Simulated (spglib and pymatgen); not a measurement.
This cell was written in a non-standard basis with a shifted origin.

```xyz
10
Lattice="-5.6205 -5.6205 0.0000 0.0000 0.0000 11.2410 0.0000 5.6205 5.6205" Properties=species:S:1:pos:R:3 pbc="T T T"
Bi    -3.9373    -1.6043     4.4265
Cl    -1.0054     4.0162    15.6675
Cl    -3.9373    -1.6043    12.9788
Cl    -3.9373     1.3276    10.0470
Cl    -3.9373     1.0843    15.6675
Cl    -3.9373    -1.6043     7.1151
Cl    -1.2487     4.0162    10.0470
K     -1.1270     1.2059     7.2367
K     -3.9373    -1.6043    10.0470
K     -1.1270     1.2059    12.8572
```

Question: Find the space group, the conventional cell and the occupied Wyckoff positions.

Answer: Cubic, point group m-3m, Pearson symbol cF40; the primitive cell holds 10 atoms. Sites, in one of the equivalent choices of origin:

Space group Fm-3m (No. 225); a = 11.241 Å, b = 11.241 Å, c = 11.241 Å, α = 90.00°, β = 90.00°, γ = 90.00°

| atom | site | symmetry | x | y | z |
|---|---|---|---|---|---|
| K | 8c | -43m | 0.2500 | 0.2500 | 0.2500 |
| K | 4b | m-3m | 0.5000 | 0.5000 | 0.5000 |
| Bi | 4a | m-3m | 0.0000 | 0.0000 | 0.0000 |
| Cl | 24e | 4m.m | 0.0000 | 0.0000 | 0.2392 |

Coordinates from mp-1110887 of the Materials Project (computed, not measured). Analysis: spglib and pymatgen, 0.01 Å.
